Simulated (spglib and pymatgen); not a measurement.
Rb₂Hg₃Te₄ structure problem

The cell below is in an arbitrary setting: basis, origin, orientation and order of atoms are not standard.

```xyz
36
Lattice="0.0000 7.3436 0.0000 12.3852 -7.3436 0.0000 12.3852 0.0000 -14.8080" Properties=species:S:1:pos:R:3 pbc="T T T"
Hg     4.5498     1.3036    -5.3332
Hg     6.5089     4.5770    -5.3583
Hg     8.4680     1.3036    -5.3833
Hg    20.8532    -0.9845   -12.7873
Hg    18.8941    -4.2579   -12.7623
Hg    12.7015    -0.5861   -12.7623
Hg    14.6606    -2.3682    -5.3332
Hg    14.6606     2.6873   -12.7372
Hg    12.7015     0.9052    -5.3583
Hg    10.7424     2.6873   -12.7873
Hg    16.9350    -0.9845   -12.7372
Hg    10.7424    -2.3682    -5.3833
Rb    11.0564    -4.7045    -2.2714
Rb    17.2490    -1.0327    -8.4451
Rb    14.3466     2.6391    -8.4451
Rb     8.1540    -1.0327    -2.2714
Rb     1.9614     5.0237    -1.0411
Rb     4.8638     1.3519    -1.0411
Rb     8.1540     1.3519    -9.6754
Rb    11.0564     5.0237    -9.6754
Te    16.9847     1.4021   -11.4030
Te     7.4914     2.7816    -3.3186
Te    13.6840     1.2093   -14.8019
Te    11.7190    -0.8902    -3.3186
Te    14.6109    -2.2697   -11.4030
Te    11.7190     1.2093   -10.7226
Te    10.7921     2.5888    -6.7175
Te    23.1773    -2.2697   -14.1215
Te    17.9116    -4.5620    -7.3979
Te    19.8766    -2.4625   -10.7226
Te    20.8035     1.4021   -14.1215
Te    14.6109    -4.7548    -3.9990
Te     4.5995     6.2606    -3.9990
Te     8.4183    -1.0830    -6.7175
Te    13.6840    -0.8902    -7.3979
Te    17.9116    -2.4625   -14.8019
```

### Question
Determine the space group and list the independent atoms.

### Answer
Orthorhombic, point group mmm, Pearson symbol oP36; the primitive cell holds 36 atoms. Sites, in one of the equivalent choices of origin:

Space group Pbcn (No. 60); a = 12.385 Å, b = 7.344 Å, c = 14.808 Å, α = β = γ = 90.00°

| atom | site | symmetry | x | y | z |
|---|---|---|---|---|---|
| Rb | 8d | 1 | 0.1328 | 0.3376 | 0.4585 |
| Hg | 4c | .2. | 0.0000 | 0.1015 | 0.2500 |
| Hg | 8d | 1 | 0.3418 | 0.1558 | 0.2483 |
| Te | 8d | 1 | 0.5793 | 0.3570 | 0.1123 |
| Te | 8d | 1 | 0.1542 | 0.3308 | 0.1582 |

Coordinates from mp-29107 of the Materials Project (computed, not measured). Analysis: spglib and pymatgen, 0.01 Å.
